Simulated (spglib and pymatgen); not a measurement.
Space group R3c, hexagonal axes (No. 161); a = b = 5.560 Å, c = 13.396 Å, α = β = 90.00°, γ = 120.00°

| atom | site | symmetry | x | y | z |
|---|---|---|---|---|---|
| Ca | 6a | 3. | 0.0000 | 0.0000 | 0.2350 |
| Tc | 6a | 3. | 0.0000 | 0.0000 | 0.4950 |
| O | 18b | 1 | 0.0832 | 0.3304 | 0.0805 |

**Question.** How many optical modes are there at Γ, of which symmetry, and which show in IR and Raman spectra?

**Answer.** Point group 3m, 10 atoms in the primitive cell, 30 modes. Γ = 5A1 + 5A2 + 10E. Acoustic: A1 + E. IR active: 4A1 + 9E. Raman active: 4A1 + 9E. Silent: 5A2. (Labels as in phonopy's character tables, standard setting.)

**Question.** State what symmetry allows for the dielectric, piezoelectric and elastic tensors.

**Answer.** 
| Quantity | Value |
|---|---|
| Point group | 3m |
| Centre of inversion | no |
| Chiral (Sohncke) group | no |
| Spontaneous polarisation | allowed, components z |
| Dielectric tensor | 2 independent; non-zero ε11, ε22, ε33 |
| Piezoelectric tensor | 4 independent; non-zero d15, d16, d21, d22, d24, d31, d32, d33 |
| Elastic tensor | 6 independent; non-zero C11, C12, C13, C14, C22, C23, C24, C33, C44, C55, C56, C66 |

(Cartesian frame: a along x, b in the xy plane; Voigt indices.)

Structure: Materials Project mp-998543, relaxed with DFT. (spglib and pymatgen; tolerance 0.01 Å.)
